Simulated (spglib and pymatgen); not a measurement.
Simulated powder pattern, Fe Kα, λ = 1.93735 Å (kinematic, ideal powder, no thermal factors, no anomalous dispersion; the 14 strongest lines at most, above 1 %, up to 2θ = 90°):

| 2θ (°) | I/Imax (%) |
|---|---|
| 26.35 | 17 |
| 43.03 | 9.9 |
| 48.46 | 29 |
| 51.16 | 100 |
| 54.23 | 21 |
| 55.99 | 4.8 |
| 71.60 | 4.9 |
| 74.87 | 8.1 |
| 75.66 | 16 |
| 80.96 | 1.8 |
| 86.71 | 1.6 |

**Question.** Which structure gives this pattern?
A. TiO2, Pbca (No. 61), a = 5.1491 Å, b = 9.1942 Å, c = 5.4591 Å, α = β = γ = 90.00°
B. Sb7Mo3, Im-3m (No. 229), a = b = c = 9.6208 Å, α = β = γ = 90.00°
C. TiMo, Cmmm (No. 65), a = 3.1871 Å, b = 4.7209 Å, c = 4.2507 Å, α = β = γ = 90.00°
D. MoS2, P-6m2 (No. 187), a = b = 3.1841 Å, c = 17.3346 Å, α = β = 90.00°, γ = 120.00°

**Answer.** C, TiMo, Cmmm (No. 65), a = 3.1871 Å, b = 4.7209 Å, c = 4.2507 Å, α = β = γ = 90.00°

Other candidates: Sb7Mo3, DFT-relaxed, Materials Project mp-1521; MoS2, DFT-relaxed, Materials Project mp-1023924; TiO2, DFT-relaxed, Materials Project mp-1840.

The structure is the DFT-relaxed one (GGA, GGA+U or r2SCAN) of Materials Project entry mp-1216655. (spglib and pymatgen; tolerance 0.01 Å.)
